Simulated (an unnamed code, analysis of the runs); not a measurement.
# imidazolate, between Au atomic chains

Where do the molecule's levels lie against the Fermi level, and what passes?

Program: the unnamed code. Level of theory: DFT PBE, plane waves, PAW; relaxation of a junction, electrodes held but for their tips, in the first sound run; inputs show where later runs differ. Results are calculated unless marked as measured.

Most raw output is cut from this account.

## 1. The starting structure

The cell holds 20 atoms: 12 Au, 2 N, 3 C and 3 H. Cell: a = 10.470 Å, b = 7.000 Å, c = 34.795 Å, α = 90.0°, β = 90.0°, γ = 90.0°. Electrodes: Au atomic chain; the apex atoms were set 6.195 Å apart; the free molecule is c1c[nH]cn1. Regions: lower lead, 6 atoms (6 Au); bridge, 8 atoms (2 N, 3 C and 3 H); upper lead, 6 atoms (6 Au). Vacuum lies along a and b. The structure is stacked along c, and the current runs across the ab planes.

## 2. Relaxation of the scattering region

The bridge and the electrodes' tips relax, while 8 atoms stay at the lead's spacing, so that the ends still repeat as a lead. A lower cutoff serves here, since only the geometry is wanted.

Input file input.yaml:

```yaml
crystal:
  lattice:
    - [10.47, 0.0, 0.0]
    - [0.0, 7.0, 0.0]
    - [0.0, 0.0, 34.794782663]
  atoms:
    - { symbol: Au, position: [0.420176211, 0.50000008, 0.0] }
    - { symbol: Au, position: [0.420176211, 0.50000008, 0.074723847] }
    - { symbol: Au, position: [0.420176211, 0.50000008, 0.149447693] }
    - { symbol: Au, position: [0.420176211, 0.50000008, 0.22417154] }
    - { symbol: Au, position: [0.420176211, 0.50000008, 0.298895386] }
    - { symbol: Au, position: [0.420176211, 0.50000008, 0.373619233] }
    - { symbol: "N", position: [0.48644939, 0.500000092, 0.427453801] }
    - { symbol: C, position: [0.413871196, 0.500000034, 0.460075758] }
    - { symbol: "N", position: [0.485307556, 0.500000046, 0.491092924] }
    - { symbol: C, position: [0.608799679, 0.500000035, 0.477996812] }
    - { symbol: C, position: [0.611792348, 0.500000146, 0.438497852] }
    - { symbol: H, position: [0.31056674, 0.499999993, 0.459426418] }
    - { symbol: H, position: [0.688803631, 0.499999854, 0.497697888] }
    - { symbol: H, position: [0.68943326, 0.50000012, 0.418046309] }
    - { symbol: Au, position: [0.420176211, 0.50000008, 0.551656921] }
    - { symbol: Au, position: [0.420176211, 0.50000008, 0.626380767] }
    - { symbol: Au, position: [0.420176211, 0.50000008, 0.701104614] }
    - { symbol: Au, position: [0.420176211, 0.50000008, 0.77582846] }
    - { symbol: Au, position: [0.420176211, 0.50000008, 0.850552307] }
    - { symbol: Au, position: [0.420176211, 0.50000008, 0.925276153] }
kpoints:
  mp_grid: { grid: [1, 1, 1] }
scf:
  occupations: { method: fermi_dirac, width: 0.1 }
hamiltonian:
  xc: pbe
relax:
  constraints: [{ sites: [0, 1, 2, 3, 16, 17, 18, 19] }]
  f_tol: 0.07
  max_steps: 30
basis:
  ecutwfc: "340 eV"
```

Launch:

```sh
> dft run input.yaml --threads 8 --pin off --max-ram 16384MiB --backend cpu --events-out ev --progress --plain --runs-dir out
```

Run time: 20 s. Hardware: 8 threads of Arm Neoverse V2, shared host; peak memory 1.4 GiB.

This run has no spin polarisation although its electron count is odd.

Step by step:

```tsv
step	energy less that of the first step (eV)	largest force component (eV/Å)
1	0.0000	1.5165
2	-0.2566	0.8106
3	-0.3807	0.3962
4	-0.4816	0.2739
5	-0.5569	0.1638
6	-0.5761	0.1470
7	-0.5778	0.0627
8	-0.5778	0.0624
```

Forces are held to the 2 operations that the run works with; a distortion that breaks them can't arise in this run.

The atoms that moved most (Å):

```tsv
atom	dx	dy	dz	length
Au5	0.844	0.000	-0.048	0.846
Au16	0.838	0.000	0.043	0.839
Au15	0.289	0.000	0.071	0.298
Au6	0.282	0.000	-0.080	0.293
H14	0.015	0.000	0.159	0.159
H13	0.028	0.000	0.153	0.156
C10	0.033	0.000	0.144	0.148
C11	-0.001	0.000	0.146	0.146
```

Numbers from this step:

| Quantity | Value |
| --- | --- |
| energy at zero smearing | -159342.8145 eV |

The largest force component on a free atom ends at 0.062 eV/Å, under the limit of 0.07. The apex atoms end 6.35 Å apart, and their nearest bridge atoms lie at 2.09 Å (Au–N) and 2.09 Å (Au–N).

## 3. Transmission between the leads, functional PBE

This step: DFT PBE, plane waves, PAW; transmission of a junction between electrodes (unnamed code).

The cell is now read as a scatterer between two semi-infinite leads, named by two sites one period apart. The scattering states in its self-consistent potential are matched to the leads' states at each energy. One point across is taken, as for a wire in vacuum.

Input file input.yaml:

```yaml
crystal:
  lattice:
    - [10.47, 0.0, 0.0]
    - [0.0, 7.0, 0.0]
    - [0.0, 0.0, 34.794782663]
  atoms:
    - { symbol: Au, position: [0.420176211, 0.5, 0.0] }
    - { symbol: Au, position: [0.420176211, 0.5, 0.074723847] }
    - { symbol: Au, position: [0.420176211, 0.5, 0.149447693] }
    - { symbol: Au, position: [0.420176211, 0.5, 0.22417154] }
    - { symbol: Au, position: [0.500808499, 0.5, 0.2975135328] }
    - { symbol: Au, position: [0.447092821, 0.5, 0.3713071407] }
    - { symbol: "N", position: [0.4862534839, 0.5, 0.4303398096] }
    - { symbol: C, position: [0.4132902588, 0.5, 0.4625645309] }
    - { symbol: "N", position: [0.4867958168, 0.5, 0.494692735] }
    - { symbol: C, position: [0.6119629791, 0.5, 0.4821485921] }
    - { symbol: C, position: [0.6116598117, 0.5, 0.4426883133] }
    - { symbol: H, position: [0.3097447911, 0.5, 0.4626566156] }
    - { symbol: H, position: [0.6914975882, 0.5, 0.5021003688] }
    - { symbol: H, position: [0.6908461215, 0.5, 0.4226063581] }
    - { symbol: Au, position: [0.447817818, 0.5, 0.5537110669] }
    - { symbol: Au, position: [0.500245232, 0.5, 0.6276161513] }
    - { symbol: Au, position: [0.420176211, 0.5, 0.701104614] }
    - { symbol: Au, position: [0.420176211, 0.5, 0.77582846] }
    - { symbol: Au, position: [0.420176211, 0.5, 0.850552307] }
    - { symbol: Au, position: [0.420176211, 0.5, 0.925276153] }
kpoints:
  mp_grid: { grid: [1, 1, 3] }
scf:
  occupations: { method: fermi_dirac, width: 0.05 }
hamiltonian:
  xc: pbe
output:
  transmission:
    leads: [[19, 0]]
    e_range: [-2.0, 2.0]
    de: 0.035
    kmesh: [1, 1]
    reduced_basis: true
  dos: { projected: true, e_range: [-5, 4] }
  write_potential: true
  write_density: true
  volumetric_format: npy
  elf: true
```

Elapsed: 53 s, on 8 threads; peak memory 3.5 GiB; 5.9 min of CPU time.

This step gave:

- energy at zero smearing: -159343.2313 eV
- transmission at the energy nearest the Fermi level, one spin: 0.1461
- channels at the energy nearest the Fermi level, one spin: 1
- step of the lead's Hamiltonian: 65.5 meV
- conductance of the lead as this run defines it: 1.761 G₀
- conductance of the junction: 0.1532 G₀

Table of transmission, one spin by energy, zero at the Fermi level:

```tsv
energy (eV)	transmission, one spin
-2.000	1.63
-1.895	1.55
-1.790	1.30
-1.685	1.16
-1.615	1.02
-1.510	1.08
-1.440	1.52
-1.405	0.218
-1.300	0.353
-1.195	1.07
-1.125	1.33
-1.090	0.596
-0.985	0.966
-0.915	1.14
-0.845	1.32
-0.810	0.537
-0.775	1.02
-0.705	0.768
-0.600	1.06
-0.565	1.16
-0.495	0.967
-0.390	0.451
-0.285	0.683
-0.215	0.134
-0.110	0.230
-0.005	0.146
0.100	0.111
0.205	0.0884
0.310	0.0733
0.415	0.0632
0.485	0.0584
0.590	0.0532
0.695	0.0498
0.800	0.0478
0.905	0.0468
1.010	0.0466
1.115	0.0471
1.185	0.0479
1.290	0.0495
1.395	0.0517
1.500	0.0545
1.605	0.0579
1.710	0.0619
1.815	0.0664
1.885	0.0698
```

The open channels of the lead, one spin by energy, zero at the Fermi level:

```tsv
energy (eV)	open channels of the lead, one spin
-2.000	3
-1.790	3
-1.615	3
-1.405	3
-1.195	5
-0.985	6
-0.810	4
-0.600	4
-0.390	4
-0.215	4
-0.005	1
0.205	1
0.415	1
0.590	1
0.800	1
1.010	1
1.185	1
1.395	1
1.605	1
1.815	1
```

Projected DOS an atom over height of the atomic layer and energy from the Fermi level.  broadened by a Gaussian of 0.15 eV, since few k-points sample the long cell.

Values in states/eV, 12 rows by 16 columns, each cell a mean:
```
0.38 0.04 0.30 0.33 0.13 0.16 0.03 0.00 0.02 0.02 0.14 0.13 0.33 0.31 0.04 0.37
0.15 0.21 0.08 0.21 0.11 0.07 0.01 0.00 0.01 0.01 0.06 0.11 0.21 0.08 0.21 0.15
1.20 1.29 1.20 0.81 0.49 0.21 0.13 0.18 0.15 0.07 0.19 0.50 0.82 1.20 1.29 1.20
3.11 2.79 3.90 3.52 2.80 1.32 0.53 0.71 0.58 0.29 1.26 2.84 3.52 3.91 2.79 3.11
7.30 6.31 7.43 7.01 6.18 3.12 0.17 0.09 0.14 0.11 3.09 6.26 7.04 7.44 6.31 7.30
3.58 4.72 2.77 3.68 4.79 4.56 0.13 0.06 0.12 0.09 4.48 4.72 3.66 2.77 4.72 3.59
1.48 1.34 1.62 2.18 2.64 1.51 0.15 0.06 0.13 0.10 1.44 2.64 2.18 1.62 1.34 1.47
2.15 2.50 1.92 1.54 1.37 0.80 0.16 0.05 0.14 0.11 0.73 1.35 1.53 1.93 2.49 2.16
0.46 0.49 0.42 0.61 0.97 0.66 0.20 0.06 0.17 0.14 0.56 0.96 0.61 0.41 0.50 0.46
0.39 0.14 0.32 0.58 0.35 0.08 0.04 0.02 0.03 0.03 0.06 0.34 0.57 0.32 0.14 0.38
0.29 0.57 0.66 0.41 0.22 0.20 0.21 0.19 0.14 0.15 0.19 0.21 0.40 0.66 0.57 0.29
0.67 0.57 0.35 0.22 0.47 0.86 0.76 0.78 0.86 0.55 0.70 0.47 0.21 0.35 0.57 0.67
```
Columns: height of the atomic layer (Å) from 0 to 32.2 (not evenly spaced); rows upwards: energy from the Fermi level (eV) from -4.97 to 1.47.

Valence density in the ca plane at fractional y = 0.500, with atoms of Au and N and C and H within 0.2 Å of it. It is the smooth field of the valence electrons, not physical close to the nuclei.

Ten steps, logarithmic in the rise over the least value, from '0' (0 e/Å³) to '9' (13 e/Å³), each cell a mean:
```
00000000000000000000000000000000000000000000
00000000000000000000000000000000000000000000
00000000000000000000000000000000000000000000
00000000000000000000000000000000000000000000
00000000000000000000000000000000000000000000
00000000000011000001100000000000000000000000
00000000000243211123420000000000000000000000
00000000001355433345531000000000000000000000
11100000000245555555420000000011110000000000
44210011100235555555310011100124432100000000
87631233321246544456422233321367874211111100
99742467753467643467643577642479986323454211
98743589974567655567654799853479985336887533
66433589974345555555434799853346753247998633
22212367752122356532213577632122321236898533
00001133321001245421001233311000000124665322
00000011100000135310000011100000000001222111
00000000000000012100000000000000000000000000
00000000000000000000000000000000000000000000
00000000000000000000000000000000000000000000
00000000000000000000000000000000000000000000
00000000000000000000000000000000000000000000
00000000000000000000000000000000000000000000
00000000000000000000000000000000000000000000
```
Columns run along c (16.0 Å, from fractional 0.30 to 0.76 of the cell), rows up along a (10.5 Å). Atoms in or near the plane, at fractional coordinates: Au at (0.37, 0.45), N at (0.43, 0.49), C at (0.46, 0.41), N at (0.49, 0.49), C at (0.48, 0.61), C at (0.44, 0.61), H at (0.46, 0.31), H at (0.50, 0.69), H at (0.42, 0.69), Au at (0.55, 0.45), Au at (0.63, 0.50), Au at (0.70, 0.42).

ELF in the ca plane at fractional y = 0.500, with atoms of Au and N and C and H within 0.2 Å of it. It is the smooth field of the valence electrons, not physical close to the nuclei.

Ten even steps from '0' (0.00 × 1e-1) to '9' (9.98 × 1e-1), each cell a mean:
```
00000000000000000000000000000000000000000000
00000000000000000000000000000000000000000000
00000000000000000000000000000000000000000000
00000000000000000000221000000231000000000000
00000000000000000003786200004786200000000000
00000000000000000016999710038999400000000000
00000000111000000017999841169999400000001110
00000001122110000004999855569998200000011221
00000001233210011001588448726873001100112332
01111011344311122210135237613520012211123442
12222112455421233331257853368741134322135553
23443223567532245542574552264574245432246764
34554323566532256652583575573584366642345654
35675323345432256653376772377762366642334543
35665312333332245542122354453221355531233332
23444211222211123432100389972001234321122221
12333210011100122221000699993001222211011110
11222100000000011111000699993000111110000000
00111000000000000000000389972000000000000000
00000000000000000000000046630000000000000000
00000000000000000000000001100000000000000000
00000000000000000000000000000000000000000000
00000000000000000000000000000000000000000000
00000000000000000000000000000000000000000000
```
Columns run along c (16.0 Å, from fractional 0.20 to 0.66 of the cell), rows up along a (10.5 Å). Atoms in or near the plane, at fractional coordinates: Au at (0.22, 0.42), Au at (0.30, 0.50), Au at (0.37, 0.45), N at (0.43, 0.49), C at (0.46, 0.41), N at (0.49, 0.49), C at (0.48, 0.61), C at (0.44, 0.61), H at (0.46, 0.31), H at (0.50, 0.69), H at (0.42, 0.69), Au at (0.55, 0.45), Au at (0.63, 0.50).

Electrostatic potential energy in the ca plane at fractional y = 0.500, with atoms of Au and N and C and H within 0.2 Å of it. With pseudopotentials it is smooth inside the atoms' cores, unlike the true potential.

Values in eV, 13 rows by 16 columns, each cell a mean:
```
  2   2   2   2   2   2   2   2   2   2   2   2   2   2   2   2
  2   2   2   2   2   1   1   1   1   1   2   2   2   2   2   2
  2   2   2   2   1   1   1   1   1   1   2   2   2   2   2   2
  2   2   2   2   1  -9 -10  -1 -15  -3   2   2   2   2   2   2
  1  -1   1   2   1  -6 -38 -29 -33  -2   1   2   0   0   2   2
 -5 -32 -13  -2  -4  -4 -35 -25 -30  -2  -5  -1 -19 -28  -2   0
-13 -51 -26 -25 -42 -20 -44 -19 -49 -17 -45 -17 -36 -47  -8 -29
 -6 -20  -7 -29 -45  -9 -21 -47 -16 -13 -48 -19 -11 -17 -10 -50
  0   1   1  -3  -7   0  -3 -27  -1  -1  -8  -1   1   1  -1 -21
  2   2   2   2   1   1   0  -9   0   1   1   2   2   2   2   1
  2   2   2   2   2   2   1   1   1   2   2   2   2   2   2   2
  2   2   2   2   2   2   1   1   1   2   2   2   2   2   2   2
  2   2   2   2   2   2   2   2   2   2   2   2   2   2   2   2
```
Columns run along c (16.0 Å, from fractional 0.26 to 0.72 of the cell; values clipped at the 3rd and 97th percentile), rows up along a (10.5 Å). Atoms in or near the plane, at fractional coordinates: Au at (0.30, 0.50), Au at (0.37, 0.45), N at (0.43, 0.49), C at (0.46, 0.41), N at (0.49, 0.49), C at (0.48, 0.61), C at (0.44, 0.61), H at (0.46, 0.31), H at (0.50, 0.69), H at (0.42, 0.69), Au at (0.55, 0.45), Au at (0.63, 0.50), Au at (0.70, 0.42).

By hand: the program gives 1.6195 × 10^13 S/m² over the cell's cross-section of 73.29 Å² = 7.329 × 10^-19 m², so one cell conducts 1.187 × 10^-5 S. Divided by G0 = 2e²/h = 7.748 × 10^-5 S this is 0.153 G0, a resistance of 84.3 kΩ.

The conductance is 0.153 G₀, with 1 channel a spin open in the lead. The lead alone conducts 1.76 G₀, not 1, since a band edge lies within the thermal window. The value hangs on where a semilocal functional puts the molecule's levels, which is known only roughly. The lead's Hamiltonian steps by 65.5 meV, which the program calls too much for a lead. The largest term of the program's error estimate is 52 %.

## 4. Landauer integrals

This step: Landauer integrals over the computed T(E), interpolated linearly between its energies (analysis of the runs above).

Conductance and thermopower are moments of T(E) over the thermal window; sliding the window along E stands for a gate that leaves T(E) rigid.

This step gave:

```yaml
conductance_at_300_k_interpolated_from_t_e: 0.1526 G₀
thermopower_at_300_k: 26.79 μV/K
lorenz_number_over_l0: 1.012
```

T(E) held rigid; rough near sharp steps of T(E). Conductance at 300 K against shift of the leads' level:

shift of the leads' level (eV), conductance at 300 K (G₀) and a bar:
```
    -1.65       1.10 ##############################
    -1.55       1.04 ############################
    -1.40       0.53 ##############
    -1.30       0.31 ########
    -1.20       0.89 ########################
    -1.10       0.86 #######################
    -0.95       1.03 ############################
    -0.85       1.04 ############################
    -0.75       0.85 #######################
    -0.65       0.90 ########################
    -0.50       0.94 ##########################
    -0.40       0.53 ##############
    -0.30       0.47 ############
    -0.15       0.20 ####
    -0.05       0.18 ####
     0.05       0.13 ##
     0.15       0.10 ##
     0.30       0.08 #
     0.40       0.06 #
     0.50       0.06 
     0.65       0.05 
     0.75       0.05 
     0.85       0.05 
     0.95       0.05 
     1.10       0.05 
     1.20       0.05 
     1.30       0.05 
     1.40       0.05 
     1.55       0.06 
     1.65       0.06
```

T(E) held rigid; rough near sharp steps of T(E). Table of thermopower at 300 K by shift of the leads' level:

shift of the leads' level (eV), thermopower at 300 K (μV/K) and a bar from the least value:
```
    -1.65         10 #############
    -1.55         -6 ##########
    -1.45         43 ##################
    -1.40        121 ##############################
    -1.30        -74 
    -1.20        -45 ####
    -1.10         38 #################
    -1.05          3 ############
    -0.95        -19 ########
    -0.85         16 ##############
    -0.75          6 ############
    -0.65        -15 #########
    -0.60        -12 #########
    -0.50         28 ################
    -0.40         35 #################
    -0.30         12 #############
    -0.20         50 ###################
    -0.15          4 ############
    -0.05         22 ###############
     0.05         22 ###############
     0.15         16 ##############
     0.20         15 ##############
     0.30         12 #############
     0.40         10 #############
     0.50          7 ############
     0.60          5 ############
     0.65          5 ############
     0.75          3 ############
     0.85          2 ############
     0.95          0 ###########
     1.05         -1 ###########
     1.10         -1 ###########
     1.20         -2 ###########
     1.30         -3 ###########
     1.40         -3 ###########
     1.45         -4 ###########
     1.55         -4 ###########
     1.65         -5 ###########
```

The two levels move by half the bias each and T(E) is held rigid. Table of current from the zero-bias T(E) by bias:

```tsv
bias (V)	current from the zero-bias T(E) (μA)
0.000	0
0.100	1.19
0.200	2.42
0.300	3.62
0.400	4.79
0.500	6.23
0.600	8.19
0.700	10.3
0.800	12.4
0.900	15.1
1.000	18.5
1.100	22.7
1.200	27.0
1.300	30.9
1.400	34.4
1.500	37.9
1.600	41.4
1.700	45.3
1.800	49.7
1.900	54.1
2.000	57.9
```

By hand, Mott's formula: S = −(π²k²T/3e) d ln T/dE, and π²k²T/3e = 7.33 μV/K × eV at 300 K. The computed T is 0.208 at -0.075 eV and 0.121 at +0.065 eV, so d ln T/dE ≈ -3.86 per eV and S ≈ 28.3 μV/K, against 26.8 from the integrals.

The thermopower is 26.8 μV/K. The Lorenz ratio is 1.01, where the Wiedemann-Franz law gives 1. These values rest on a semilocal level alignment and on the mesh across the current. Moving the level by up to 0.1 eV either way gives 6.9 to 27 μV/K.

## 5. Transmission

This step: DFT revPBE, plane waves, PAW; transmission of a junction between electrodes (unnamed code).

The transmission is repeated under another functional at the same atoms, to see how far the levels shift against the Fermi level.

input.yaml: that of step 3 with these lines changed.

```diff
@@ -31,3 +31,3 @@
 hamiltonian:
-  xc: pbe
+  xc: revpbe
 output:
@@ -43,2 +43 @@
   volumetric_format: npy
-  elf: true
```

The job ended after 64 s (8 threads; peak memory 3.5 GiB).

Numbers from this step:

- energy at zero smearing: -159473.1398 eV
- transmission at the energy nearest the Fermi level, one spin: 0.1437
- step of the lead's Hamiltonian: 65.1 meV
- conductance of the lead as this run defines it: 1.711 G₀
- conductance of the junction: 0.1495 G₀

The conductance is 0.150 G₀, with 1 channel a spin open in the lead. The conductance lies -2.4 % from that of the first transmission run. The lead's Hamiltonian steps by 65.1 meV, which the program calls too much for a lead. The largest term of the program's error estimate is 48 %.

For the conductance of the junction, step 3 gave 0.153 G₀; this run, with revPBE, gives 0.150 G₀ (-2 %).

## 6. Conductance and thermopower from T(E)

This step: Landauer integrals over the computed T(E), interpolated linearly between its energies (analysis of the runs above).

Numbers from this step:

- conductance at 300 K, interpolated from T(E): 0.1493 G₀
- thermopower at 300 K: 25.09 μV/K

T(E) held rigid; rough near sharp steps of T(E). Conductance at 300 K against shift of the leads' level:

```tsv
shift of the leads' level (eV)	conductance at 300 K (G₀)
-1.65	1.08
-1.55	1.09
-1.40	0.387
-1.30	0.495
-1.20	0.970
-1.10	0.793
-0.95	1.07
-0.85	1.11
-0.75	0.885
-0.65	0.948
-0.50	0.879
-0.40	0.486
-0.30	0.510
-0.15	0.195
-0.05	0.178
0.05	0.127
0.15	0.100
0.30	0.0756
0.40	0.0654
0.50	0.0583
0.65	0.0517
0.75	0.0491
0.85	0.0476
0.95	0.0469
1.10	0.0471
1.20	0.0481
1.30	0.0496
1.40	0.0516
1.55	0.0557
1.65	0.0591
```

The thermopower is 25.1 μV/K. The Lorenz ratio is 1.01, where the Wiedemann-Franz law gives 1. These values rest on a semilocal level alignment and on the mesh across the current. Moving the level by up to 0.1 eV either way gives 7.4 to 25 μV/K.

(Part 1 of 2 ends here.)

[Logs are printed without paths, hosts, clocks, repeated set-up lines and the standing remarks that a program may print on its own settings, such as how far it seeks lower states.]

[Hosts, paths, dates, database ids (printed as entryN), source tags and the programs' standing remarks are cut or masked in the printed files.]
